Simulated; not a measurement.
A self-consistent single point of BaPdO3 (P1, 5 atoms in the cell) with the unnamed code

Method: PBEsol, PAW files made with PBE (plane waves; the unnamed code).

This input was run:

Input for the unnamed code:
```yaml
# BaPdO3
crystal:
  lattice:
    - [4.128270, 0.000000, 0.000000]
    - [0.000000, 4.128270, 0.000000]
    - [0.000000, 0.000000, 4.128270]
  atoms:
    - { symbol: Ba, position: [0.008948, 0.004581, 0.002606] }
    - { symbol: Pd, position: [0.495647, 0.495610, 0.500159] }
    - { symbol: O, position: [-0.001147, 0.496579, 0.489561] }
    - { symbol: O, position: [0.498574, 0.005540, 0.504097] }
    - { symbol: O, position: [0.497978, 0.497689, 0.003576] }
kpoints:
  mp_grid: { grid: [5, 5, 5] }
hamiltonian:
  xc: pbesol
  pseudopotentials: { paw: { folder: ./paw }, kind: paw }
scf:
  occupations: { method: gaussian, width: 0.1 }
output:
  forces: true
  eigenvalues: true
  stress: true
```

The program printed (abridged):

```
WARN basis.ecutwfc = 420 eV, the default
WARN dft: RAYON_NUM_THREADS=1 ignored (pool sized by the plan → 1); use --threads N
Pseudopotentials: kind: paw
Pseudopotential: Ba, paw, valence charge 10
Pseudopotential: Pd, paw, valence charge 18
Pseudopotential: O, paw, valence charge 6
Crystal: 5 atoms, lattice volume = 70.357 Å³
Basis set: ecut = 420 eV, 1357 PW (Γ), exchange–correlation on 60×60×60 points (8 copies of the dense FFT grid, shifted against one another)
Bands: 28, of which v1, the nominal top of the filled ones, is band 23 counted from 1 (22 counted from 0)
Symmetry: 1 space group operations
Space group: P1 (ITA 1), of the structure as read, at distance tolerance 4.1e-5 Å
k-points: 63 of 125 (time reversal used)
PAW frozen core: Ba, regenerated for the run's functional, and the local potential with it
PAW frozen core: Pd, regenerated for the run's functional, and the local potential with it
PAW frozen core: O, regenerated for the run's functional, and the local potential with it
Initial density: superposition of atomic densities (chi_scale 0.1, normalization cell, long waves kept (reshape's long-wave potential 0.00 eV rms))
Initial wavefunctions: pseudopotential atomic-orbital guess
Eigensolver: davidson
Functional: x = pbesol(κ = 0.804, μ = 0.12345679012345678), c = pbesol(β = 0.046)
SCF iter   1: F=—  HF=-14460.137931 eV  |F-HF|=—  |Δ(HF+E_count)|=         —  Δρ=1.93e-1  dr2=4.62e1  ethr=3.10e-3  ⟨swp⟩=9.6  Hψ=9815  notcnv=0
all-band conjugate gradients solve this SCF's bands
preconditioner: auto → Resta (q_TF=auto, 2.542 Å⁻¹)
SCF iter   2: F=—  HF=-14453.828357 eV  |F-HF|=—  |Δ(HF+E_count)|=    6.31e0  Δρ=8.27e-2  dr2=9.88e0  ethr=3.10e-3  ⟨swp⟩=3.3  Hψ=4247  notcnv=0  defer=50
SCF iter   3: F=—  HF=-14451.562808 eV  |F-HF|=—  |Δ(HF+E_count)|=    2.27e0  Δρ=2.75e-2  dr2=9.26e-1  ethr=3.10e-3  ⟨swp⟩=3.7  Hψ=3971  notcnv=0  defer=42
SCF iter   4: F=—  HF=-14451.251925 eV  |F-HF|=—  |Δ(HF+E_count)|=   3.11e-1  Δρ=9.47e-3  dr2=6.31e-2  ethr=2.01e-3  ⟨swp⟩=3.8  Hψ=3335  notcnv=0  defer=32
SCF iter   5: F=—  HF=-14451.230636 eV  |F-HF|=—  |Δ(HF+E_count)|=   2.13e-2  Δρ=2.81e-3  dr2=6.40e-3  ethr=1.37e-4  ⟨swp⟩=2.7  Hψ=3031  notcnv=0  defer=32
SCF iter   6: F=—  HF=-14451.230084 eV  |F-HF|=—  |Δ(HF+E_count)|=   5.51e-4  Δρ=1.43e-3  dr2=1.50e-3  ethr=1.39e-5  ⟨swp⟩=2.2  Hψ=2869  notcnv=0  defer=32
SCF iter   7: F=—  HF=-14451.229907 eV  |F-HF|=—  |Δ(HF+E_count)|=   1.78e-4  Δρ=3.24e-4  dr2=7.75e-5  ethr=3.26e-6  ⟨swp⟩=2.5  Hψ=2433  notcnv=0  defer=32
SCF iter   8: F=—  HF=-14451.229796 eV  |F-HF|=—  |Δ(HF+E_count)|=   1.11e-4  Δρ=1.60e-4  dr2=1.30e-5  ethr=1.68e-7  ⟨swp⟩=2.1  Hψ=2672  notcnv=0  defer=32
SCF iter   9: F=—  HF=-14451.229795 eV  |F-HF|=—  |Δ(HF+E_count)|=   6.67e-7  Δρ=3.88e-5  dr2=9.46e-7  ethr=2.83e-8  ⟨swp⟩=1.0  Hψ=1732  notcnv=0  defer=32
SCF iter  10: F=-14451.229796 eV  HF=-14451.229796 eV  |F-HF|=1.64e-8  |Δ(HF+E_count)|=   3.95e-7  Δρ=5.89e-6  dr2=2.31e-8  ethr=2.17e-10  ⟨swp⟩=9.9  Hψ=9941  notcnv=0
SCF 1 converged in 10 iterations: F = -14451.229796 eV  dr2 = 2.31e-8
SCF converged after 10 iterations
Free energy (F): -14451.229796 eV
Harris-Foulkes:  -14451.229796 eV  (|F-HF|=1.64e-8)
Internal energy: -14451.182255 eV  (E = F + TS)
E sigma→0 (E₀):  -14451.206025 eV
Entropy (-TS):   -0.047541 eV (-9.508 meV/atom)
Fermi energy:    10.062066 eV
--- Per-component energies (eV) ---
  E_band       = -285.369545
  E_kinetic    = 1097.751990
  E_local      = -4116.983694  (includes V_loc(G=0)·N_el)
  E_nonlocal   = 624.005071
  E_hartree    = 1635.711978
  E_xc         = -543.873834
  E_vxc        = -571.882956  (∫ρ·V_xc dr)
  E_paw        = -9320.108518  (= ΣΔE_a)
  E_vpaw       = -589.692520  (= ΣTr[D̂ρ^β])
  E_aug_tail   = 0.002514  (compensation charges beyond the density's cutoff)
  E_ewald      = -3828.247589
  E_core_change = 0.559826  (= ΣΔE_core)
  E_smearing   = -0.047541  (= −TS)
  E_closure    = 0.000000  (closes the sum)
  Σ components = -14451.229796   (vs F -14451.229796, Δ=0.00e0)
--- Forces (eV/Å), atoms counted from 1 ---
  atom   1  Ba    -0.13264781    -0.07255358    -0.01754271
  atom   2  Pd     0.20690586     0.36158742     0.11556313
  atom   3  O     -0.07779394     0.06168797     0.07909728
  atom   4  O      0.00048617    -0.40752302     0.02053976
  atom   5  O      0.00304018     0.05679431    -0.19766727
  max |Σ_I F_I| component: 9.80e-6 eV/Å
--- Stress (GPa, compression-positive) ---
       -8.411619       0.038820      -0.003090
        0.038820      -8.238768       0.020576
       -0.003090       0.020576      -8.380779
  P = ⅓ Tr σ = -8.3437 GPa (-83.437 kbar)
  The stress holds the Pulay correction. Without it, at fixed plane waves, as pw.x and ABINIT print it: P = -8.7157 GPa
--- Band table (eV; the first three rows and the last of 63) ---
  k-point 0: bands = ["-75.1323", "-40.8254", "-40.8158", "-40.8150", "-14.9547", "-7.1480", "-6.4510", "-6.4381", "-0.1024", "-0.1008", "-0.0989", "6.8066", "6.8426", "6.8537", "7.2032", "7.2055", "7.2764", "8.5758", "8.5917", "8.7288", "8.7398", [...]
  k-point 1: bands = ["-75.1323", "-40.8253", "-40.8161", "-40.8153", "-14.9293", "-7.1428", "-6.4483", "-6.4159", "-0.0613", "-0.0572", "-0.0158", "5.5199", "6.6437", "6.6905", "6.9247", "6.9874", "7.2295", "8.3678", "8.4810", "8.6448", "8.9172", [...]
  k-point 2: bands = ["-75.1323", "-40.8252", "-40.8170", "-40.8154", "-14.8876", "-7.1986", "-6.4289", "-6.3124", "0.0100", "0.0126", "0.1181", "4.2049", "6.3636", "6.3940", "6.6927", "6.7334", "7.2427", "7.9254", "8.1635", "8.5710", "8.8445", [...]
  k-point 62: bands = ["-75.1323", "-40.8258", "-40.8173", "-40.8156", "-14.8498", "-6.9441", "-6.4023", "-6.3737", "-0.2173", "-0.1432", "0.1249", "4.1752", "5.3345", "5.5592", "5.8754", "6.1358", "6.4663", "8.5782", "8.8284", "8.9424", "9.4689", [...]
```

The run converged in 10 iterations.

The starting cell comes from a database of computed structures (which also holds hypothetical and non-ambient phases and stackings), without a prior relaxation at this level. Its atoms were displaced at random from the sites of space group no. 221. Spin polarisation is off. With a pressure of about -8 GPa the cell is away from its equilibrium volume at this level. The unnamed code's pressure includes its estimate of the finite-basis (Pulay) stress.
